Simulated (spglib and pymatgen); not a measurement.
Space group P1 (No. 1); a = 5.701 Å, b = 6.354 Å, c = 12.286 Å, α = 76.48°, β = 84.39°, γ = 65.00°

```tsv
atom	site	symmetry	x	y	z
K	1a	1	0.4891	0.0144	0.5343
Ca	1a	1	0.0034	0.2938	0.9054
Ca	1a	1	0.9968	0.6990	0.1055
H	1a	1	0.9894	0.5010	0.5016
H	1a	1	0.0313	0.9363	0.3001
H	1a	1	0.2655	0.6882	0.3075
H	1a	1	0.4768	0.5019	0.5121
H	1a	1	0.3660	0.5920	0.8125
H	1a	1	0.6237	0.0704	0.8079
H	1a	1	0.3764	0.9332	0.2083
H	1a	1	0.6320	0.4100	0.1926
H	1a	1	0.7378	0.3111	0.6986
H	1a	1	0.9765	0.0194	0.4841
H	1a	1	0.9567	0.0570	0.7026
P	1a	1	0.1417	0.6272	0.6382
P	1a	1	0.5006	0.2086	0.0998
P	1a	1	0.4954	0.7880	0.9102
P	1a	1	0.8343	0.3833	0.3665
O	1a	1	0.0507	0.4081	0.4230
O	1a	1	0.2478	0.3173	0.0362
O	1a	1	0.1412	0.5575	0.7659
O	1a	1	0.1497	0.8275	0.2529
O	1a	1	0.0970	0.8927	0.5984
O	1a	1	0.4655	0.0352	0.8291
O	1a	1	0.4664	0.4019	0.1691
O	1a	1	0.4192	0.4605	0.5982
O	1a	1	0.7545	0.1381	0.0363
O	1a	1	0.2384	0.8559	0.9708
O	1a	1	0.5613	0.5367	0.4037
O	1a	1	0.5298	0.6050	0.8339
O	1a	1	0.8832	0.1056	0.4069
O	1a	1	0.5351	0.9665	0.1866
O	1a	1	0.8473	0.1673	0.7521
O	1a	1	0.8590	0.4276	0.2392
O	1a	1	0.7452	0.6726	0.9763
O	1a	1	0.9311	0.5889	0.5839
```

Primitive lattice vectors (Å):
```
 5.7008   0.0000   0.0000
 2.6853   5.7582   0.0000
 1.2017   2.6080  11.9457
```

Question: Compute the reciprocal basis b1, b2, b3 (a_i·b_j = 2π δ_ij).

Answer: rows in 1/Å:
```
 1.1022  -0.5140   0.0013
 0.0000   1.0912  -0.2382
 0.0000   0.0000   0.5260
```

Zone volume 0.6326 Å⁻³.

Question: Reduce the Γ-centred 5×4×2 Monkhorst–Pack mesh by symmetry and time reversal: how many points are left?

Answer: 22 of 40.

Structure: Materials Project mp-697128, relaxed with DFT. Analysis: spglib and pymatgen, 0.01 Å.
